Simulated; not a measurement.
# The perfect armchair germanene nanoribbon (N = 4, F edges)

Wanted: the relaxed geometry and the bands of the armchair germanene nanoribbon (N = 4, F edges).

Method: DFT PBE, plane waves, PAW; relaxation of a wire's period, in the first sound run; inputs show where later runs differ.

## Step 1: The structure

The cell holds 12 atoms: 8 Ge and 4 F. Cell: a = 16.197 Å, b = 7.670 Å, c = 7.080 Å, α = 90.0°, β = 90.0°, γ = 90.0°. Vacuum lies along a and b. The structure's axis is c.

## Step 2: Relaxing the period

Band widths follow the bond lengths, so the wire is relaxed first. The atoms and the third cell vector are free; the box across stays fixed as vacuum. A Fermi-Dirac smearing is set since the result may be a metal. The pressure printed is a third of the stress's trace over the whole box, vacuum included; only the stress along the axis is relaxed.

File input.yaml:

```yaml
crystal:
  lattice:
    - [16.197, 0.0, 0.0]
    - [0.0, 7.67, 0.0]
    - [0.0, 0.0, 7.08]
  atoms:
    - { symbol: Ge, position: [0.310728219, 0.543676662, 0.0] }
    - { symbol: Ge, position: [0.563098405, 0.543676662, 0.0] }
    - { symbol: Ge, position: [0.310728219, 0.456323338, 0.333333333] }
    - { symbol: Ge, position: [0.563098405, 0.456323338, 0.333333333] }
    - { symbol: F, position: [0.783922318, 0.543676662, 0.375] }
    - { symbol: F, position: [0.216089399, 0.456323338, 0.458333333] }
    - { symbol: Ge, position: [0.436913312, 0.543676662, 0.5] }
    - { symbol: Ge, position: [0.689283498, 0.543676662, 0.5] }
    - { symbol: Ge, position: [0.436913312, 0.456323338, 0.833333333] }
    - { symbol: Ge, position: [0.689283498, 0.456323338, 0.833333333] }
    - { symbol: F, position: [0.216089399, 0.543676662, 0.875] }
    - { symbol: F, position: [0.783922318, 0.456323338, 0.958333333] }
kpoints:
  mp_grid: { grid: [1, 1, 12] }
scf:
  occupations: { method: fermi_dirac, width: 0.05 }
hamiltonian:
  xc: pbe
relax:
  cell: { fix: [a, b, alpha, beta, gamma] }
  max_steps: 60
```

Run with:

```
> dft run input.yaml --threads 8 --pin off --max-ram 16384MiB --backend cpu --events-out ev --progress --plain --runs-dir out
```

Numbers of over 12 decimals in the logs are rounded to 6 here.

The log of the run:

```text
Engine: dft, x86_64-unknown-linux-gnu
Pseudopotentials: kind: paw
Pseudopotential: Ge, paw, valence charge 14, recommended cutoff 420 eV (normal), Ge.paw
Pseudopotential: F, paw, valence charge 7, recommended cutoff 420 eV (normal), F.paw
Functional definition: PBE
  parameter kappa = 0.804
  parameter beta = 0.066725
  exchange = pbe_x(kappa = kappa, mu = beta*pi^2/3)
  correlation = pbe_c(beta = beta)
Crystal: 12 atoms, lattice volume = 879.555 Å³
Basis set: ecut = 420 eV, 17209 PW (Γ), exchange–correlation on 240×108×96 points (8 copies of the dense FFT grid, shifted against one another)
Bands: 84, of which v1, the nominal top of the filled ones, is band 70 counted from 1 (69 counted from 0)
Symmetry: 4 space group operations
Space group: P2/c (ITA 13), of the structure as read, at distance tolerance 9.6e-5 Å
k-points: 7 of 12
Non-local potential: Ge, projectors of the file, l = 0: 2, l = 1: 2, l = 2: 3, l = 3: 1
Non-local potential: F, projectors of the file, l = 0: 2, l = 1: 2, l = 2: 1
PAW form: soft (Blöchl's): semilocal exchange-correlation on the pseudo side does not see the compensation charge
PAW one-centre angular grid: Ge, 590 points (default); XC on 64 Gauss nodes
PAW one-centre angular grid: F, 110 points (default); XC on 64 Gauss nodes
Initial density: superposition of atomic densities (neutral atoms: chi_scale 0, normalization atom), corrected by the library's trained network
Initial wavefunctions: pseudopotential atomic-orbital guess
Functional: x = pbe(κ = 0.804, μ = 0.219515), c = pbe(β = 0.066725)
SCF iter   1: F=—  HF=-37588.415366 eV  |F-HF|=—  |Δ(HF+E_count)|=         —  Δρ=2.71e-3  dr2=1.08e-1  ethr=1.77e-3  ⟨swp⟩=6.9  Hψ=2257  notcnv=0  defer=4
preconditioner: auto → Resta (q_TF=auto, 2.008 Å⁻¹)  ε∞=2.3  [insulator: Δε(μ)=0.478 eV  Ē_g=7.885 eV  σ=0.050 eV  W_gap=0.98  n_scr=126 (ndim 8)  ℏωp=9.0 eV  f_vac=0.650  D(μ)=0.12/eV (n_scr^D=0)  ε∞_Penn≈2.3  vacuum switching on, ρ_ref=4.5e-3 e/Å³]
SCF iter   2: F=—  HF=-37588.400003 eV  |F-HF|=—  |Δ(HF+E_count)|=   1.54e-2  Δρ=1.26e-3  dr2=2.01e-2  ethr=7.71e-5  ⟨swp⟩=3.6  Hψ=1132  notcnv=0  defer=36
SCF iter   3: F=—  HF=-37588.403468 eV  |F-HF|=—  |Δ(HF+E_count)|=   3.47e-3  Δρ=8.05e-4  dr2=1.18e-2  ethr=1.43e-5  ⟨swp⟩=2.1  Hψ=775  notcnv=0  defer=36
SCF iter   4: F=—  HF=-37588.403226 eV  |F-HF|=—  |Δ(HF+E_count)|=   2.42e-4  Δρ=2.38e-4  dr2=4.98e-4  ethr=8.43e-6  ⟨swp⟩=2.0  Hψ=699  notcnv=0  defer=36
SCF iter   5: F=—  HF=-37588.403827 eV  |F-HF|=—  |Δ(HF+E_count)|=   6.01e-4  Δρ=1.52e-4  dr2=1.65e-4  ethr=3.56e-7  ⟨swp⟩=2.0  Hψ=763  notcnv=0  defer=36
SCF iter   6: F=—  HF=-37588.403809 eV  |F-HF|=—  |Δ(HF+E_count)|=   1.82e-5  Δρ=3.19e-5  dr2=8.09e-6  ethr=1.18e-7  ⟨swp⟩=2.0  Hψ=762  notcnv=0  defer=36
SCF iter   7: F=—  HF=-37588.403929 eV  |F-HF|=—  |Δ(HF+E_count)|=   1.19e-4  Δρ=8.86e-6  dr2=6.94e-7  ethr=5.78e-9  ⟨swp⟩=3.0  Hψ=1076  notcnv=0  defer=36
SCF iter   8: F=-37588.403931 eV  HF=-37588.403931 eV  |F-HF|=2.92e-7  |Δ(HF+E_count)|=   1.81e-6  Δρ=2.63e-6  dr2=5.58e-8  ethr=7.14e-11  ⟨swp⟩=5.0  Hψ=2061  notcnv=0
SCF 1 converged in 8 iterations: F = -37588.403931 eV  dr2 = 5.58e-8
  greatest PAW one-centre occupation: 0.999 electrons in one spin orbital (limit 2), on the Ge atom at site 9 (counted from 0), in its partial waves of l = 2
relax step   1: F+E_penalty+E_count = -37588.40393083 eV  Δ(F+E_penalty+E_count) = +0.000e0 eV  max|allowed force component| = 1.089e0 eV/Å  Δτ_max = 0.0000 Å  P = -0.090 GPa  Ω = 879.555 Å³  fix = [a, b, alpha, beta, gamma]  reactions: a -0.718, b +0.538 GPa; alpha -0.123 GPa/rad  (8 SCF iters, dr2 threshold 1.00e-7 eV, accepted)
Crystal: 12 atoms, lattice volume = 875.175 Å³
Basis set: ecut = 420 eV, 17097 PW (Γ), exchange–correlation on 240×108×96 points (8 copies of the dense FFT grid, shifted against one another)
Initial density: handed on by an earlier stage of this run
Initial wavefunctions: those handed on with the density
iter 1 solved again at ethr=2.98e-4 eV; its pass at ethr=3.10e-3 eV (dr2=4.17e-1 eV) is discarded
SCF iter   1: F=—  HF=-37589.092566 eV  |F-HF|=—  |Δ(HF+E_count)|=         —  Δρ=8.73e-3  dr2=4.30e-1  ethr=2.98e-4  ⟨swp⟩=2.7  Hψ=2663  notcnv=0
preconditioner: auto → Resta (q_TF=auto, 2.010 Å⁻¹)  ε∞=1.5  [insulator: Δε(μ)=0.823 eV  Ē_g=20.149 eV  σ=0.050 eV  W_gap=1.00  n_scr=130 (ndim 8)  ℏωp=14.9 eV  f_vac=0.646  D(μ)=0.00/eV (n_scr^D=0)  ε∞_Penn≈1.5  vacuum switching on, ρ_ref=2.9e-2 e/Å³]
SCF iter   2: F=—  HF=-37589.012152 eV  |F-HF|=—  |Δ(HF+E_count)|=   8.04e-2  Δρ=5.13e-3  dr2=1.37e-1  ethr=2.98e-4  ⟨swp⟩=3.6  Hψ=953  notcnv=0
SCF iter   3: F=—  HF=-37589.010218 eV  |F-HF|=—  |Δ(HF+E_count)|=   1.93e-3  Δρ=3.24e-3  dr2=9.47e-2  ethr=9.76e-5  ⟨swp⟩=3.0  Hψ=999  notcnv=0  defer=36
SCF iter   4: F=—  HF=-37588.995022 eV  |F-HF|=—  |Δ(HF+E_count)|=   1.52e-2  Δρ=6.46e-4  dr2=8.13e-3  ethr=6.76e-5  ⟨swp⟩=3.0  Hψ=769  notcnv=0  defer=36
SCF iter   5: F=—  HF=-37588.994011 eV  |F-HF|=—  |Δ(HF+E_count)|=   1.01e-3  Δρ=3.24e-4  dr2=4.68e-4  ethr=5.80e-6  ⟨swp⟩=1.4  Hψ=684  notcnv=0  defer=36
SCF iter   6: F=—  HF=-37588.994228 eV  |F-HF|=—  |Δ(HF+E_count)|=   2.17e-4  Δρ=6.35e-5  dr2=2.08e-5  ethr=3.34e-7  ⟨swp⟩=2.0  Hψ=725  notcnv=0  defer=36
SCF iter   7: F=—  HF=-37588.994245 eV  |F-HF|=—  |Δ(HF+E_count)|=   1.72e-5  Δρ=1.97e-5  dr2=1.92e-6  ethr=1.49e-8  ⟨swp⟩=2.0  Hψ=902  notcnv=0  defer=36
SCF iter   8: F=-37588.994244 eV  HF=-37588.994244 eV  |F-HF|=1.27e-7  |Δ(HF+E_count)|=   1.68e-6  Δρ=5.84e-6  dr2=1.82e-7  ethr=8.57e-10  ⟨swp⟩=4.0  Hψ=1871  notcnv=0
SCF 2 converged in 8 iterations: F = -37588.994244 eV  dr2 = 1.82e-7
relax step   2: F+E_penalty+E_count = -37588.99424364 eV  Δ(F+E_penalty+E_count) = -5.903e-1 eV  max|allowed force component| = 5.226e-1 eV/Å  Δτ_max = 0.1948 Å  P = -0.333 GPa  Ω = 875.175 Å³  energy of the carried Pulay correction = +1.714e-3 eV  fix = [a, b, alpha, beta, gamma]  reactions: a -1.028, b +0.169 GPa; alpha -0.007 GPa/rad  (8 SCF iters, dr2 threshold 1.20e-6 eV, accepted)
Crystal: 12 atoms, lattice volume = 878.217 Å³
Basis set: ecut = 420 eV, 17153 PW (Γ), exchange–correlation on 240×108×96 points (8 copies of the dense FFT grid, shifted against one another)
iter 1 solved again at ethr=6.92e-5 eV; its pass at ethr=3.10e-3 eV (dr2=9.69e-2 eV) is discarded
SCF iter   1: F=—  HF=-37589.068012 eV  |F-HF|=—  |Δ(HF+E_count)|=         —  Δρ=5.94e-3  dr2=9.80e-2  ethr=6.92e-5  ⟨swp⟩=2.4  Hψ=2303  notcnv=0
[...]
relax step   6: F+E_penalty+E_count = -37589.08202574 eV  Δ(F+E_penalty+E_count) = -5.247e-3 eV  max|allowed force component| = 3.595e-2 eV/Å  Δτ_max = 0.0689 Å  P = +0.112 GPa  Ω = 885.425 Å³  energy of the carried Pulay correction = -2.284e-3 eV  fix = [a, b, alpha, beta, gamma]  reactions: a +0.076, b +0.214 GPa; alpha -0.011 GPa/rad  (7 SCF iters, dr2 threshold 1.81e-7 eV, accepted)
relax step   7: F+E_penalty+E_count = -37589.08545419 eV  Δ(F+E_penalty+E_count) = -3.428e-3 eV  max|allowed force component| = 6.767e-2 eV/Å  Δτ_max = 0.0910 Å  P = +0.057 GPa  Ω = 888.116 Å³  energy of the carried Pulay correction = -3.325e-3 eV  fix = [a, b, alpha, beta, gamma]  reactions: a -0.010, b +0.221 GPa; alpha -0.009 GPa/rad  (8 SCF iters, dr2 threshold 8.08e-8 eV, accepted)
relax step   8: F+E_penalty+E_count = -37589.08789187 eV  Δ(F+E_penalty+E_count) = -2.438e-3 eV  max|allowed force component| = 6.242e-2 eV/Å  Δτ_max = 0.0390 Å  P = +0.062 GPa  Ω = 885.817 Å³  energy of the carried Pulay correction = -2.436e-3 eV  fix = [a, b, alpha, beta, gamma]  reactions: a -0.033, b +0.248 GPa; alpha -0.013 GPa/rad  (7 SCF iters, dr2 threshold 2.86e-7 eV, accepted)
relax step   9: F+E_penalty+E_count = -37589.09091812 eV  Δ(F+E_penalty+E_count) = -3.026e-3 eV  max|allowed force component| = 2.587e-2 eV/Å  Δτ_max = 0.0202 Å  P = +0.100 GPa  Ω = 883.089 Å³  energy of the carried Pulay correction = -1.377e-3 eV  fix = [a, b, alpha, beta, gamma]  reactions: a +0.027, b +0.227 GPa; alpha -0.014 GPa/rad  (6 SCF iters, dr2 threshold 2.44e-7 eV, accepted)
relax step  10: F+E_penalty+E_count = -37589.09140362 eV  Δ(F+E_penalty+E_count) = -4.855e-4 eV  max|allowed force component| = 3.309e-2 eV/Å  Δτ_max = 0.0261 Å  P = +0.094 GPa  Ω = 883.137 Å³  energy of the carried Pulay correction = -1.395e-3 eV  fix = [a, b, alpha, beta, gamma]  reactions: a +0.034, b +0.242 GPa; alpha -0.020 GPa/rad  (7 SCF iters, dr2 threshold 4.18e-8 eV, accepted)
relax step  11: F+E_penalty+E_count = -37589.09158279 eV  Δ(F+E_penalty+E_count) = -1.792e-4 eV  max|allowed force component| = 1.955e-2 eV/Å  Δτ_max = 0.0302 Å  P = +0.066 GPa  Ω = 883.622 Å³  energy of the carried Pulay correction = -1.584e-3 eV  fix = [a, b, alpha, beta, gamma]  reactions: a -0.009, b +0.235 GPa; alpha -0.011 GPa/rad  (7 SCF iters, dr2 threshold 6.84e-8 eV, accepted)
relax step  12: F+E_penalty+E_count = -37589.09193111 eV  Δ(F+E_penalty+E_count) = -3.483e-4 eV  max|allowed force component| = 6.138e-3 eV/Å  Δτ_max = 0.0086 Å  P = +0.079 GPa  Ω = 883.132 Å³  energy of the carried Pulay correction = -1.394e-3 eV  fix = [a, b, alpha, beta, gamma]  reactions: a +0.001, b +0.238 GPa; alpha -0.013 GPa/rad  (7 SCF iters, dr2 threshold 2.39e-8 eV, accepted)
Initial wavefunctions: pseudopotential atomic-orbital guess (no wavefunctions were taken with the density)
iter 1 solved again at ethr=9.04e-8 eV; its pass at ethr=3.10e-3 eV (dr2=1.27e-4 eV) is discarded
SCF iter   1: F=—  HF=-37589.077193 eV  |F-HF|=—  |Δ(HF+E_count)|=         —  Δρ=1.49e-4  dr2=4.88e-6  ethr=9.04e-8  ⟨swp⟩=4.0  Hψ=4155  notcnv=0
SCF iter   2: F=—  HF=-37589.087908 eV  |F-HF|=—  |Δ(HF+E_count)|=   1.07e-2  Δρ=7.50e-5  dr2=1.78e-6  ethr=3.49e-9  ⟨swp⟩=3.0  Hψ=894  notcnv=0
SCF iter   3: F=—  HF=-37589.092208 eV  |F-HF|=—  |Δ(HF+E_count)|=   4.30e-3  Δρ=3.07e-5  dr2=1.09e-6  ethr=1.27e-9  ⟨swp⟩=2.1  Hψ=801  notcnv=0
SCF iter   4: F=—  HF=-37589.093377 eV  |F-HF|=—  |Δ(HF+E_count)|=   1.17e-3  Δρ=4.18e-6  dr2=1.39e-7  ethr=7.76e-10  ⟨swp⟩=2.1  Hψ=773  notcnv=0
SCF iter   5: F=—  HF=-37589.093414 eV  |F-HF|=—  |Δ(HF+E_count)|=   3.78e-5  Δρ=1.39e-6  dr2=1.72e-8  ethr=9.93e-11  ⟨swp⟩=2.0  Hψ=747  notcnv=0
SCF iter   6: F=—  HF=-37589.093421 eV  |F-HF|=—  |Δ(HF+E_count)|=   6.44e-6  Δρ=4.48e-7  dr2=1.03e-9  ethr=1.23e-11  ⟨swp⟩=2.0  Hψ=772  notcnv=0
SCF iter   7: F=-37589.093422 eV  HF=-37589.093422 eV  |F-HF|=5.89e-8  |Δ(HF+E_count)|=   7.61e-7  Δρ=1.11e-7  dr2=1.09e-10  ethr=1.00e-12  ⟨swp⟩=3.0  Hψ=2517  notcnv=0
SCF 13 converged in 7 iterations: F = -37589.093422 eV  dr2 = 1.09e-10
relax step  13: F+E_penalty+E_count = -37589.09342164 eV  Δ(F+E_penalty+E_count) = -1.491e-3 eV  max|allowed force component| = 6.134e-3 eV/Å  Δτ_max = 0.0000 Å  P = +0.082 GPa  Ω = 883.132 Å³  fix = [a, b, alpha, beta, gamma]  reactions: a -0.004, b +0.245 GPa; alpha -0.012 GPa/rad  stress off target by 4.14e-3 GPa on what of the cell is left free  SCF on the basis re-selected at this cell (its energy is not comparable with the rows above)  (7 SCF iters)
basis re-selected at this cell: Δ(F+E_penalty+E_count) = -1.491e-3 eV, ΔP = +0.003 GPa vs the last step (what re-selecting the basis moved, of the pressure what is left beyond the Pulay correction that the steps carried, after the strain that the cell walked since its last selection, with what the two solves' SCF thresholds leave and, on support functions, any second-order correction that the steps lacked; it is no m [...]
SCF converged after 7 iterations
Free energy (F): -37589.093422 eV
Harris-Foulkes:  -37589.093422 eV  (|F-HF|=5.89e-8)
Internal energy: -37589.093344 eV  (E = F + TS)
E sigma→0 (E₀):  -37589.093383 eV
Entropy (-TS):   -0.000078 eV (-0.006 meV/atom)
Fermi energy:    -2.188968 eV
--- Per-component energies (eV) ---
  E_band       = -2706.381930
  E_kinetic    = 1698.465688
  E_local      = -51133.701568  (includes V_loc(G=0)·N_el)
  E_nonlocal   = 3629.702458
  E_hartree    = 23375.046587
  E_xc         = -913.206207
  E_vxc        = -910.617918  (∫ρ·V_xc dr)
  E_paw        = -16946.088952  (= ΣΔE_a)
  E_vpaw       = -2740.335778  (= ΣTr[D̂ρ^β])
  E_aug_tail   = 0.010596  (compensation charges beyond the density's cutoff)
  E_ewald      = 2700.678055
  E_smearing   = -0.000078  (= −TS)
  E_closure    = 0.000000  (closes the sum)
  Σ components = -37589.093422   (vs F -37589.093422, Δ=0.00e0)
--- Forces (eV/Å), atoms counted from 1 ---
  atom   1  Ge    -0.00063564    -0.00249592     0.00613388
  atom   2  Ge     0.00072278     0.00192383     0.00048343
  atom   3  Ge    -0.00063564     0.00249592    -0.00613388
  atom   4  Ge     0.00072278    -0.00192383    -0.00048343
  atom   5  F     -0.00223873     0.00014292    -0.00203875
  atom   6  F      0.00223873    -0.00014292     0.00203875
  atom   7  Ge    -0.00072278     0.00192383     0.00048343
  atom   8  Ge     0.00063564    -0.00249592     0.00613388
  atom   9  Ge    -0.00072278    -0.00192383    -0.00048343
  atom  10  Ge     0.00063564     0.00249592    -0.00613388
  atom  11  F      0.00223873     0.00014292    -0.00203875
  atom  12  F     -0.00223873    -0.00014292     0.00203875
  max |Σ_I F_I| component: 8.67e-19 eV/Å
--- Stress (GPa, compression-positive) ---
       -0.004057       0.000000       0.000000
        0.000000       0.244691       0.012420
        0.000000       0.012420       0.004140
  P = ⅓ Tr σ = 0.0816 GPa (0.816 kbar)
--- Relaxed structure (12 steps of the walk, 11 accepted, 1 SCFs on fresh bases) ---
  F+E_penalty+E_count = -37589.09342164 eV   max|allowed force component| = 6.134e-3 eV/Å   (the final SCF, on the basis selected at the relaxed cell)
  cell:  # Å, volume = 883.1324 Å³
    - [16.197, 0.0, 0.0]
    - [0.0, 7.67, 0]
    - [0.0, 0, 7.108793]
  atoms:
    - { symbol: Ge, position: [0.320635, 0.580277, 0.014153] }
    - { symbol: Ge, position: [0.562154, 0.541929, 0.000556247] }
    - { symbol: Ge, position: [0.320635, 0.419723, 0.319180] }
    - { symbol: Ge, position: [0.562154, 0.458071, 0.332777] }
    - { symbol: F, position: [0.771757, 0.560204, 0.383162] }
    - { symbol: F, position: [0.228254, 0.439796, 0.450172] }
    - { symbol: Ge, position: [0.437858, 0.541929, 0.500556] }
    - { symbol: Ge, position: [0.679377, 0.580277, 0.514153] }
    - { symbol: Ge, position: [0.437858, 0.458071, 0.832777] }
    - { symbol: Ge, position: [0.679377, 0.419723, 0.819180] }
    - { symbol: F, position: [0.228254, 0.560204, 0.883162] }
    - { symbol: F, position: [0.771757, 0.439796, 0.950172] }
```

Run time: 18 s. Hardware: 8 threads of AMD EPYC 9R45, shared host; peak memory 2.5 GiB; 2.2 min of CPU time.

Relaxation path:

| step | energy less that of the first step (eV) | largest force component (eV/Å) | pressure (GPa) | volume (Å³) |
| --- | --- | --- | --- | --- |
| 1 | 0.0000 | 1.0890 | -0.09 | 879.56 |
| 2 | -0.5903 | 0.5226 | -0.33 | 875.17 |
| 3 | -0.6453 | 0.1320 | -0.05 | 878.22 |
| 4 | -0.5918 | 0.2617 | 0.29 | 886.61 |
| 5 | -0.6728 | 0.0538 | 0.15 | 882.86 |
| 6 | -0.6781 | 0.0359 | 0.11 | 885.43 |
| 7 | -0.6815 | 0.0677 | 0.06 | 888.12 |
| 8 | -0.6840 | 0.0624 | 0.06 | 885.82 |
| 9 | -0.6870 | 0.0259 | 0.10 | 883.09 |
| 10 | -0.6875 | 0.0331 | 0.09 | 883.14 |
| 11 | -0.6877 | 0.0196 | 0.07 | 883.62 |
| 12 | -0.6880 | 0.0061 | 0.08 | 883.13 |
| 13* | -0.6895 | 0.0061 | 0.08 | 883.13 |

Relaxation steps marked * repeat the geometry before them on a plane-wave basis chosen anew for their cell, so energy and pressure can jump there. Relaxation step 4 was tried and not accepted.

Forces are held to the 4 operations that the run works with; a distortion that breaks them can't arise in this run.

| cell as run | before | after | change |
| --- | --- | --- | --- |
| c (Å) | 7.080 | 7.109 | +0.4 % |

The atoms that moved most (Å, along periodic axes as changes of fractional coordinates times the final cell, across vacuum about the mean position):

| atom | dx | dy | dz | length |
| --- | --- | --- | --- | --- |
| Ge8 | -0.160 | 0.281 | 0.101 | 0.339 |
| Ge1 | 0.160 | 0.281 | 0.101 | 0.339 |
| Ge3 | 0.160 | -0.281 | -0.101 | 0.339 |
| Ge10 | -0.160 | -0.281 | -0.101 | 0.339 |
| F6 | 0.197 | -0.127 | -0.058 | 0.241 |
| F11 | 0.197 | 0.127 | 0.058 | 0.241 |
| F12 | -0.197 | -0.127 | -0.058 | 0.241 |
| F5 | -0.197 | 0.127 | 0.058 | 0.241 |

This step gave:

```
cell length along the wire : 7.109 Å
```

The cell's length comes to 7.109 Å with spin left out.

(Part 1 of 4 ends here.)

[Logs are printed without paths, hosts, clocks, repeated set-up lines and the standing remarks that a program may print on its own settings, such as how far it seeks lower states.]

[Hosts, paths, dates, database ids (printed as entryN), source tags and the programs' standing remarks are cut or masked in the printed files.]
